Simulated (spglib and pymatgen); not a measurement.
The cell below is in an arbitrary setting: basis, origin, orientation and order of atoms are not standard.

```cif
data_BaK4Nb5O15
_chemical_formula_sum 'Ba1 K4 Nb5 O15'
_space_group_name_H-M_alt 'P 1'
_space_group_IT_number 1
_cell_length_a 9.11866
_cell_length_b 9.99094
_cell_length_c 17.30204
_cell_angle_alpha 47.669
_cell_angle_beta 18.429
_cell_angle_gamma 56.793
loop_
_space_group_symop_operation_xyz
  'x, y, z'
loop_
_atom_site_label
_atom_site_type_symbol
_atom_site_fract_x
_atom_site_fract_y
_atom_site_fract_z
_atom_site_occupancy
Ba1 Ba 0.42604 0.25403 0.33330 1
K1 K 0.82694 0.65493 0.53260 1
K2 K 0.62644 0.45443 0.93250 1
K3 K 0.22564 0.05363 0.73410 1
K4 K 0.02514 0.85313 0.13400 1
Nb1 Nb 0.32614 0.15413 0.03530 1
Nb2 Nb 0.52594 0.35393 0.63130 1
Nb3 Nb 0.92604 0.75403 0.83330 1
Nb4 Nb 0.12254 0.95053 0.43520 1
Nb5 Nb 0.72954 0.55753 0.23140 1
O1 O 0.42604 0.25403 0.83330 1
O2 O 0.22744 0.55243 0.23360 1
O3 O 0.82384 0.65183 0.03500 1
O4 O 0.22574 0.05373 0.23360 1
O5 O 0.42604 0.75403 0.83330 1
O6 O 0.02824 0.85623 0.63160 1
O7 O 0.22144 0.55243 0.73660 1
O8 O 0.02794 0.35333 0.63200 1
O9 O 0.02274 0.35333 0.13460 1
O10 O 0.63064 0.95563 0.93000 1
O11 O 0.62464 0.95563 0.43300 1
O12 O 0.62634 0.45433 0.43300 1
O13 O 0.82934 0.15473 0.53200 1
O14 O 0.42604 0.75403 0.33330 1
O15 O 0.82414 0.15473 0.03460 1
```

Question: Reduce this cell to its standard setting and name the space group.

Answer: Monoclinic, point group 2/m, Pearson symbol mS50; the primitive cell holds 25 atoms. Sites, in one of the equivalent choices of origin:

Space group C2/m (No. 12); a = 17.3020 Å, b = 5.7654 Å, c = 7.0669 Å, α = 90.00°, β = 105.79°, γ = 90.00°

| atom | site | symmetry | x | y | z |
|---|---|---|---|---|---|
| K | 4i | m | 0.3998 | 0.0000 | 0.5991 |
| K | 4i | m | 0.2004 | 0.0000 | 0.7996 |
| Ba | 2a | 2/m | 0.0000 | 0.0000 | 0.0000 |
| Nb | 4i | m | 0.2016 | 0.0000 | 0.3035 |
| Nb | 4i | m | 0.3979 | 0.0000 | 0.0999 |
| Nb | 2c | 2/m | 0.5000 | 0.5000 | 0.5000 |
| O | 8j | 1 | 0.1493 | 0.2487 | 0.0993 |
| O | 4f | -1 | 0.2500 | 0.2500 | 0.5000 |
| O | 8j | 1 | 0.0498 | 0.2485 | 0.7016 |
| O | 4i | m | 0.3000 | 0.0000 | 0.2003 |
| O | 4i | m | 0.0995 | 0.0000 | 0.3978 |
| O | 2b | 2/m | 0.0000 | 0.5000 | 0.0000 |

Structure: Materials Project mp-1224039, relaxed with DFT. Worked out with spglib and pymatgen to 0.01 Å.
